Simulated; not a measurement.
RbV2S2, space group I4/mmm: J_ij.

Computed with an electronic-structure code: PBE with U = 3.2 eV on V d; plane-wave spin-polarised DFT, collinear, default PAW files, exchange couplings from one run's states. Run with cutoff 420 eV, 10×5×10 k-mesh, Fermi-Dirac occupations, smearing width 0.1 eV, search for lower states off, 12×6×12 mesh for the sums, bands up to c70, rigid moments, starting moments 0 0 2.6 -2.6 2.6 -2.6 0 0 0 0 μB. The program's warnings: filled band counts differ across k points and k point list ram cut. Functional: PBE with U = 3.2 eV on V d. The state is antiferromagnetic and need not be the lowest. Couplings at rigid moments, which can miss size and sign. This is not the lowest state: the start «antiferro +−» had converged 15 meV an atom lower before its run was cut in a later stage, so the results are those of an excited state. Left out of this account: 1 Monte Carlo run that failed a check (kept pairs that miss the full mean field or do not join the spins in all directions, a cold end out of equilibrium, or a doubtful anisotropy). The program's own search for lower states was off in the run that this rests on. This state has no gap, for one spin at least. Whether the real crystal is a metal was not checked: correlation or a distortion that this level or cell lacks can open a gap in such compounds, and a U can create order in a metal. The compound is invented; its stability against other structures was not tested.

Table of the J_ij, nearest shells first. Convention: E = -sum over ordered pairs i != j of J_ij e_i.e_j, unit vectors, each pair twice; J > 0 favours parallel moments.

```
from  to  distance (Å)  count  J_ij (meV)
  V3   V          3.01      2       -68.2
  V4   V          3.01      2        21.3
  V3   V          4.25      2        1.11
  V4   V          4.25      2        2.74
  V3   V          6.02      4      -0.208
  V3   V          6.73      2      -0.883
  V3   V          6.73      2     -0.0481
  V3   V          6.73      2       0.349
  V3   V          6.73      2        1.58
  V3   V          6.79      1       0.148
  V3   V          6.79      1       0.273
  V3   V          7.43      8      0.0307
  V3   V          8.01      8     -0.0145
  V3   V          8.51      2      0.0334
  V3   V          8.51      2       0.577
  V3   V          9.02      4      0.0393
  V3   V          9.07      8    -0.00282
  V3   V          9.51      4      0.0121
  V3   V          9.51      4       0.313
  V3   V          9.56     16     0.00933
  V3   V         10.85      2      -0.139
  V3   V         10.85      4    -0.00475
  V3   V         10.85      2       0.164
  V3   V         10.89      8     -3.7e-4
```

In doubt: couplings from runs with rigid moments are approximate, which bears on exchange couplings and what follows from them.

Q: What are the main numbers here, and why do they look so?

The strongest coupling is negative, which favours opposed moments, and the two atoms that it joins are opposed in this run. The largest J_ij, -68.2 meV, joins V and V at 3.01 Å; values above a tenth of it reach out to 3.01 Å.

Wall times in the study that this comes from, which may hold more runs than are used here (PBE+U, spin-polarised, RbV2S2, cutoff 420 eV), all on 2 threads of Arm Neoverse V2, shared host:

| run | atoms | k-mesh | wall time |
| --- | --- | --- | --- |
| cell relaxation | 5 | 8×8×8 | 60 s |
| cell relaxation | 5 | 10×10×10 | 92 s |
| SCF | 10 | 10×5×10 | 2.1 min |
| SCF, exchange couplings and bands, from a saved state | 10 | 10×5×10 | 18 min |
| SCF, exchange couplings and bands, from a saved state (altered settings) | 10 | 10×5×10 | 3.7 min |

Each time is that of one step. Some steps read the files of earlier runs, which need not all be listed here.

[Logs and program files are shortened in this print: banners, set-up blocks, solver, clock and traceback lines can be left out without a mark of their own.]

[Logs are printed without paths, hosts, clocks, repeated set-up lines and the standing remarks that a program may print on its own settings, such as how far it seeks lower states.]

[Hosts, paths, dates, database ids (printed as entryN), source tags and the programs' standing remarks are cut or masked in the printed files.]

[Where a cell is said to come from a database of computed structures, the database is the Materials Project.]
